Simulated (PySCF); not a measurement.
Gas-phase reaction: Te(CH3)2 + 2 CH4 → H2Te + 2 C2H6

Energies from PySCF (xtb for GFN2), thermal terms from the rigid-rotor harmonic-oscillator model, ideal gas at 1 bar. † marks an energy on the PBE0/def2-TZVP geometry and frequencies; other levels use their own. CCSD(T) freezes the core. All species are closed-shell singlets. Te: scalar-relativistic def2 core potential, no spin-orbit coupling. CCSD(T) isn't extrapolated to the basis-set limit; its ΔH°(298 K) is -16.3 kJ in def2-SVP and 20.9 kJ in def2-TZVPP. The harmonic model lacks anharmonicity and excited electronic states, which grow with temperature; levels with a mode under 35 cm⁻¹ are left out. Internal rotation in C2H6 is treated as a harmonic vibration of one conformer, which makes the entropy rough. Soft modes under 120 cm⁻¹ make the harmonic entropy rough for Te(CH3)2.

```
level               ΔE electronic, kJ  ΔH°(298 K), kJ  ΔS°(298 K), J/K  ΔG°(1800 K), kJ
------------------  -----------------  --------------  ---------------  ---------------
BLYP/def2-TZVP†                    29              22               -3               36
CCSD(T)/def2-SVP†                  -9             -16               -3               -2
GFN2-xTB                          -43             -53               -5              -36
HF/def2-TZVP†                       9               2               -3               16
M06-2X/def2-TZVP†                  32              25               -3               40
PBE/def2-SVP                        5              -2               -6               17
ωB97M-V/def2-TZVP†                 25              18               -3               32
ωB97X-V/def2-TZVP†                 22              15               -3               30
```
ΔH° is lowest at GFN2-xTB and highest at M06-2X/def2-TZVP†. No reference value is set beside these.
